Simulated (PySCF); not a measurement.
C3H3BO3, SMILES C=C1OB(O)C1=O.

Geometry optimised at PBE0-D3(BJ)/def2-SVP. The structure was generated by enumeration, and PubChem lists no compound with its InChIKey, so it may never have been made. The values are those of a single conformer.

Calculation: PySCF with PBE/def2-TZVP.

Gas-phase values at a fixed geometry.

Computed frontier levels, gap, dipole moment and polarisability:
| Quantity | Result |
|---|---|
| highest occupied level | -5.81 eV |
| lowest empty level | -3.36 eV |
| orbital gap | 2.44 eV |
| dipole moment | 1.00 D |
| quadrupole, principal values (traceless, Buckingham form, about the centre of nuclear charge) | -14.14, -0.63, 14.76 D·Å |
| mean static polarisability | 57.9 bohr³ (8.59 Å³) |
| polarisability, principal values | 34.3, 56.8, 82.7 bohr³ |
